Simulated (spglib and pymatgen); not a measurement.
# Mn₂SnO₄: one structure

Space group Imma (No. 74); a = 6.2097 Å, b = 6.3284 Å, c = 8.9711 Å, α = β = γ = 90.00°

```tsv
atom	site	symmetry	x	y	z
Mn	4e	mm2	0.0000	0.2500	0.1386
Mn	4d	.2/m.	0.2500	0.2500	0.7500
Sn	4b	2/m..	0.0000	0.0000	0.5000
O	8i	.m.	0.2264	0.2500	0.5006
O	8h	m..	0.0000	0.0147	0.7279
```

Task: Compute the powder pattern for neutron radiation (λ = 1.5401 Å).

Result: Simulated powder pattern, neutron, λ = 1.5401 Å (kinematic, ideal powder, no thermal factors, coherent scattering alone; the 30 strongest lines at most, above 1 %, up to 2θ = 90°):

```tsv
2θ (°)	d (Å)	I/Imax (%)	hkl
17.35	5.106	87	(101)
19.77	4.486	29	(002)
28.17	3.164	22	(020)
33.63	2.662	20	(211)
34.65	2.586	70	(022)
35.11	2.553	58	(202)
40.16	2.243	47	(004)
40.67	2.216	100	(220)
45.61	1.987	18	(222)
50.12	1.818	13	(204)
53.07	1.724	21	(105)+(033)
53.84	1.701	16	(321)
58.25	1.582	15	(040)
58.48	1.576	51	(224)
59.48	1.552	13	(400)
61.16	1.514	21	(125)
61.27	1.511	17	(141)
61.83	1.499	12	(323)
67.08	1.394	13	(420)
69.73	1.347	17	(206)
69.86	1.345	34	(242)
70.70	1.331	35	(422)
73.12	1.293	35	(044)
74.21	1.276	31	(404)
76.33	1.246	36	(325)
76.82	1.239	21	(226)
77.50	1.230	15	(501)
80.36	1.193	12	(244)
82.70	1.166	15	(145)+(053)
88.05	1.108	15	(440)
```

Structure: Materials Project mp-36884, relaxed with DFT. Analysis: spglib and pymatgen, 0.01 Å.
